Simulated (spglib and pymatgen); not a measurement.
# Ba3TbIrRuO9 in P6₃mc

Space group P6₃mc (No. 186); a = 5.961 Å, b = 5.961 Å, c = 14.776 Å, α = 90.00°, β = 90.00°, γ = 120.00°

```csv
atom,site,symmetry,x,y,z
Ba,2b,3m.,0.6667,0.3333,0.0945
Ba,2b,3m.,0.6667,0.3333,0.4044
Ba,2a,3m.,0.0000,0.0000,0.2501
Tb,2a,3m.,0.0000,0.0000,0.4986
Ru,2b,3m.,0.3333,0.6667,0.1637
Ir,2b,3m.,0.3333,0.6667,0.3352
O,6c,.m.,0.0199,0.5100,0.2493
O,6c,.m.,0.1763,0.3526,0.0893
O,6c,.m.,0.1756,0.3511,0.4126
```

All O atoms are moved by 0.15 Å along [100], the rest is kept.

**Question.** Which space group has the crystal after this change?

**Answer.** Monoclinic, point group m (order 2, from 12), Pearson symbol mS60. Sites in one of the equivalent settings:

Space group Cc (No. 9); a = 5.961 Å, b = 10.325 Å, c = 14.776 Å, α = β = γ = 90.00°

```csv
atom,site,symmetry,x,y,z
Ba,4a,1,0.0000,0.6667,0.0945
Ba,4a,1,0.0000,0.6667,0.4044
Ba,4a,1,0.0000,0.0000,0.2501
Tb,4a,1,0.0000,0.0000,0.4986
Ru,4a,1,0.0000,0.3333,0.1637
Ir,4a,1,0.0000,0.3333,0.3352
O,4a,1,0.0252,0.4900,0.2493
O,4a,1,0.2602,0.2550,0.2493
O,4a,1,0.2901,0.2450,0.7493
O,4a,1,0.0252,0.1763,0.0893
O,4a,1,0.2896,0.0881,0.5893
O,4a,1,0.2607,0.4119,0.0893
O,4a,1,0.0252,0.1756,0.4126
O,4a,1,0.2618,0.4122,0.4126
O,4a,1,0.2885,0.0878,0.9126
```

Coordinates from mp-1228219 of the Materials Project (computed, not measured). (spglib and pymatgen; tolerance 0.01 Å.)
